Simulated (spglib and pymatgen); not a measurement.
# TlPH2O4 in P2₁/c

```cif
data_H8O16P4Tl4
_chemical_formula_sum 'Tl4 H8 P4 O16'
_space_group_name_H-M_alt 'P21/c'
_space_group_IT_number 14
_space_group_name_Hall '-P 2ybc'
_cell_length_a 6.56478
_cell_length_b 4.62944
_cell_length_c 14.64039
_cell_angle_alpha 90.000
_cell_angle_beta 91.808
_cell_angle_gamma 90.000
loop_
_space_group_symop_operation_xyz
  'x, y, z'
  '-x, -y, -z'
  '-x, y+1/2, -z+1/2'
  'x, -y+1/2, z+1/2'
loop_
_atom_site_label
_atom_site_type_symbol
_atom_site_symmetry_multiplicity
_atom_site_Wyckoff_symbol
_atom_site_fract_x
_atom_site_fract_y
_atom_site_fract_z
_atom_site_occupancy
Tl1 Tl 4 e 0.26490 0.00220 0.13220 1
H1 H 2 c 0.00000 0.00000 0.50000 1
H2 H 2 d 0.50000 0.00000 0.50000 1
H3 H 4 e 0.76030 0.02460 0.17700 1
P1 P 4 e 0.76050 0.48250 0.11910 1
O1 O 4 e 0.04290 0.09450 0.42640 1
O2 O 4 e 0.61060 0.34850 0.04630 1
O3 O 4 e 0.17110 0.72490 0.31460 1
O4 O 4 e 0.33170 0.22170 0.32320 1
```

What layers does a cut along (100) meet, and what is the surface unit cell?

Surface mesh 4.629 Å × 14.640 Å, angle 90.0°, area 67.78 Å². The stacking repeats (up to a lateral shift) every 6.562 Å. Layers (atoms within 0.1 Å grouped), per mesh:

```tsv
layer	height (Å)	atoms	gap to next (Å)
1	0.00	O2	0.45
2	0.45	P2 H2	0.17
3	0.62	Tl2	0.44
4	1.05	O2	0.38
5	1.43	O2	0.73
6	2.16	H2	0.73
7	2.88	O2	0.38
8	3.26	O2	0.44
9	3.70	Tl2	0.17
10	3.87	H2 P2	0.45
11	4.32	O2	0.84
12	5.16	O2	0.28
13	5.44	H2	0.28
14	5.72	O2	0.84
```

Coordinates from mp-690711 of the Materials Project (computed, not measured). (spglib and pymatgen; tolerance 0.01 Å.)
